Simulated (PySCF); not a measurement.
Gas-phase reaction: InCl3 + 2 InF = 3 InCl + F2

Method: PySCF energies plus ideal-gas RRHO corrections (1 bar). † marks an energy on the PBE0/def2-TZVP geometry and frequencies; other levels use their own. MP2 and CCSD(T) freeze the core. All species are closed-shell singlets. In: scalar-relativistic def2 core potential, no spin-orbit coupling. MP2 isn't extrapolated to the basis-set limit; its ΔH°(298 K) is 609.3 kJ in def2-SVP and 591.6 kJ in def2-TZVPP. CCSD(T) isn't extrapolated to the basis-set limit; its ΔH°(298 K) is 558.0 kJ in def2-SVP and 563.6 kJ in def2-TZVPP. The harmonic model lacks anharmonicity and excited electronic states, which grow with temperature; levels with a mode under 35 cm⁻¹ are left out. Soft modes under 120 cm⁻¹ make the harmonic entropy rough for InCl3.

ΔH° and ΔS° at 298 K: CCSD(T)/def2-SVP† 558 kJ, 133 J/K; M06-2X/def2-TZVP† 591 kJ, 133 J/K; MP2/def2-TZVPP† 592 kJ, 133 J/K; PBE/def2-SVP 497 kJ, 132 J/K; PBE/def2-TZVP† 526 kJ, 133 J/K.

Question: With the heat capacities included, give log10 K (1 bar) at 500, 600, 1400, 1800, 2500 K from CCSD(T)/def2-SVP†, M06-2X/def2-TZVP†, MP2/def2-TZVPP†, PBE/def2-SVP, PBE/def2-TZVP†.

Answer: 
```csv
T (K),CCSD(T)/def2-SVP†,M06-2X/def2-TZVP†,MP2/def2-TZVPP†,PBE/def2-SVP,PBE/def2-TZVP†
500,-51.4,-54.8,-54.9,-45.1,-48.1
600,-41.7,-44.6,-44.6,-36.4,-38.9
1400,-14.2,-15.4,-15.4,-12.0,-13.0
1800,-9.7,-10.6,-10.6,-7.9,-8.7
2500,-5.2,-5.9,-6.0,-4.0,-4.6
```
